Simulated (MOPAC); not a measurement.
Input file for MOPAC: PM3 on C2H6O2 (SMILES OCCO), a point of a torsion scan.

```
PM3 1SCF PRECISE CHARGE=0 THREADS=1
C2H6O2

O      1.46822092 1    -0.28438685 1     0.64178468 1
C      0.58372991 1     0.63344610 1     0.04301183 1
C     -0.76347960 1    -0.00464142 1    -0.36530898 1
O     -1.86895337 1     0.58573777 1     0.26871823 1
H      1.73159945 1    -0.94206873 1    -0.01057808 1
H      0.40151749 1     1.40089570 1     0.79985664 1
H      1.05811419 1     1.11487765 1    -0.82111309 1
H     -0.94602393 1     0.12152632 1    -1.43447934 1
H     -0.72237076 1    -1.08173793 1    -0.14215358 1
H     -1.77028489 1     0.48326350 1     1.22242814 1
```

It printed:

```
*******************************************************************************
 **                                                                           **
 **                              MOPAC v23.2.5                                **
 **                                                                           **
 *******************************************************************************
 ** MOPAC's Digital Object Identifier: https://doi.org/10.5281/zenodo.6511958 **
 **                                                                           **
 ** Please cite the open-source release paper for use of this MOPAC version:  **
 ** J. E. Moussa and J. J. P. Stewart (2026)                                  **
 ** MOPAC: An open-source semiempirical molecular orbital program             **
 ** J. Open Source Softw., 11(119), 8025, https://doi.org/10.21105/joss.08025 **
 *******************************************************************************

                              PM3 CALCULATION RESULTS

 *******************************************************************************
 *  PM3        - The PM3 Hamiltonian to be used
 *
 *
 *
 *                 CHARGE ON SYSTEM = 0
 *
 *
 *
 *  PRECISE    - TIGHTER CRITERIA TO BE USED
 *  1SCF       - DO 1 SCF AND THEN STOP
 *  THREADS=1  - MULTI-THREADING NOT USED
 *  T=         - A TIME OF 172800.0 SECONDS REQUESTED
 *  DUMP=N     - RESTART FILE WRITTEN EVERY 7200.0 SECONDS REQUESTED
 *******************************************************************************
PM3 1SCF PRECISE CHARGE=0 THREADS=1
 C2H6O2

   ATOM   CHEMICAL          X               Y               Z
  NUMBER   SYMBOL      (ANGSTROMS)     (ANGSTROMS)     (ANGSTROMS)

     1       O          1.46822092  *  -0.28438685  *   0.64178468  *
     2       C          0.58372991  *   0.63344610  *   0.04301183  *
     3       C         -0.76347960  *  -0.00464142  *  -0.36530898  *
     4       O         -1.86895337  *   0.58573777  *   0.26871823  *
     5       H          1.73159945  *  -0.94206873  *  -0.01057808  *
     6       H          0.40151749  *   1.40089570  *   0.79985664  *
     7       H          1.05811419  *   1.11487765  *  -0.82111309  *
     8       H         -0.94602393  *   0.12152632  *  -1.43447934  *
     9       H         -0.72237076  *  -1.08173793  *  -0.14215358  *
    10       H         -1.77028489  *   0.48326350  *   1.22242814  *



          CARTESIAN COORDINATES

    NO.       ATOM           X           Y           Z

     1         O          1.4682     -0.2844      0.6418
     2         C          0.5837      0.6334      0.0430
     3         C         -0.7635     -0.0046     -0.3653
     4         O         -1.8690      0.5857      0.2687
     5         H          1.7316     -0.9421     -0.0106
     6         H          0.4015      1.4009      0.7999
     7         H          1.0581      1.1149     -0.8211
     8         H         -0.9460      0.1215     -1.4345
     9         H         -0.7224     -1.0817     -0.1422
    10         H         -1.7703      0.4833      1.2224

  H: (PM3): J. J. P. STEWART, J. COMP. CHEM. 10, 209 (1989).
  C: (PM3): J. J. P. STEWART, J. COMP. CHEM. 10, 209 (1989).
  O: (PM3): J. J. P. STEWART, J. COMP. CHEM. 10, 209 (1989).

           Empirical Formula: C2 H6 O2  =    10 atoms



      MOLECULAR POINT GROUP   :   C1


      RHF CALCULATION, NO. OF DOUBLY OCCUPIED LEVELS = 13


 -------------------------------------------------------------------------------
 PM3 1SCF PRECISE CHARGE=0 THREADS=1
 C2H6O2



     1SCF WAS SPECIFIED, SO BFGS WAS NOT USED
     SCF FIELD WAS ACHIEVED


                              PM3 CALCULATION
                                                       MOPAC v23.2.5 Linux




          FINAL HEAT OF FORMATION =        -96.75957 KCAL/MOL =    -404.84204 KJ/MOL


          COSMO AREA              =         97.94 SQUARE ANGSTROMS
          COSMO VOLUME            =         80.51 CUBIC ANGSTROMS

          IONIZATION POTENTIAL    =         11.006458 EV
          HOMO LUMO ENERGIES (EV) =        -11.006  2.931
          NO. OF FILLED LEVELS    =         13
          MOLECULAR WEIGHT        =         62.0682         POINT GROUP:  C1

          MOLECULAR DIMENSIONS (Angstroms)

            Atom       Atom       Distance
            H    10    H     5     3.97682
            H     6    H     8     2.90580
            H     9    H     7     2.42687


          SCF CALCULATIONS        =          1





   ATOM   CHEMICAL          X               Y               Z
  NUMBER   SYMBOL      (ANGSTROMS)     (ANGSTROMS)     (ANGSTROMS)

     1       O          1.46822092  *  -0.28438685  *   0.64178468  *
     2       C          0.58372991  *   0.63344610  *   0.04301183  *
     3       C         -0.76347960  *  -0.00464142  *  -0.36530898  *
     4       O         -1.86895337  *   0.58573777  *   0.26871823  *
     5       H          1.73159945  *  -0.94206873  *  -0.01057808  *
     6       H          0.40151749  *   1.40089570  *   0.79985664  *
     7       H          1.05811419  *   1.11487765  *  -0.82111309  *
     8       H         -0.94602393  *   0.12152632  *  -1.43447934  *
     9       H         -0.72237076  *  -1.08173793  *  -0.14215358  *
    10       H         -1.77028489  *   0.48326350  *   1.22242814  *

                             CARTESIAN COORDINATES

   1    O        1.468220920    -0.284386850     0.641784680
   2    C        0.583729910     0.633446100     0.043011830
   3    C       -0.763479600    -0.004641420    -0.365308980
   4    O       -1.868953370     0.585737770     0.268718230
   5    H        1.731599450    -0.942068730    -0.010578080
   6    H        0.401517490     1.400895700     0.799856640
   7    H        1.058114190     1.114877650    -0.821113090
   8    H       -0.946023930     0.121526320    -1.434479340
   9    H       -0.722370760    -1.081737930    -0.142153580
  10    H       -1.770284890     0.483263500     1.222428140


           Empirical Formula: C2 H6 O2  =    10 atoms



      MOLECULAR POINT GROUP   :   C1


                  EIGENVALUES
 -39.80089 -36.48978 -28.70212 -22.82907 -18.12030 -17.97506 -16.58996 -15.23235
 -15.12216 -13.40056 -12.17312 -11.87470 -11.00646   2.93129   3.34434   3.52101
   3.65415   3.89403   4.18421   4.51740   5.42816   5.55893


              NET ATOMIC CHARGES AND DIPOLE CONTRIBUTIONS

  ATOM NO.   TYPE          CHARGE      No. of ELECS.   s-Pop       p-Pop
    1          O          -0.309647        6.3096     1.81248     4.49717
    2          C           0.021847        3.9782     1.16277     2.81538
    3          C           0.030626        3.9694     1.16149     2.80788
    4          O          -0.307289        6.3073     1.81232     4.49496
    5          H           0.186256        0.8137     0.81374
    6          H           0.064695        0.9353     0.93531
    7          H           0.033981        0.9660     0.96602
    8          H           0.058267        0.9417     0.94173
    9          H           0.031195        0.9688     0.96880
   10          H           0.190070        0.8099     0.80993
 DIPOLE           X         Y         Z       TOTAL
 POINT-CHG.     0.381    -0.288    -0.602     0.769
 HYBRID         0.296    -0.419    -0.090     0.521
 SUM            0.678    -0.707    -0.692     1.199


          ATOMIC ORBITAL ELECTRON POPULATIONS

     Atom    s        px        py        pz
    1  O   1.81248   1.64608   1.43350   1.41759
    2  C   1.16277   0.90863   0.92596   0.98079
    3  C   1.16149   0.87856   0.95735   0.97197
    4  O   1.81232   1.43506   1.81598   1.24393
    5  H   0.81374
    6  H   0.93531
    7  H   0.96602
    8  H   0.94173
    9  H   0.96880
   10  H   0.80993

 **********************
 *                    *
 * JOB ENDED NORMALLY *
 *                    *
 **********************




 == MOPAC DONE ==
```

The run finished.

Cost: about 0.020 core-seconds (a rough figure).
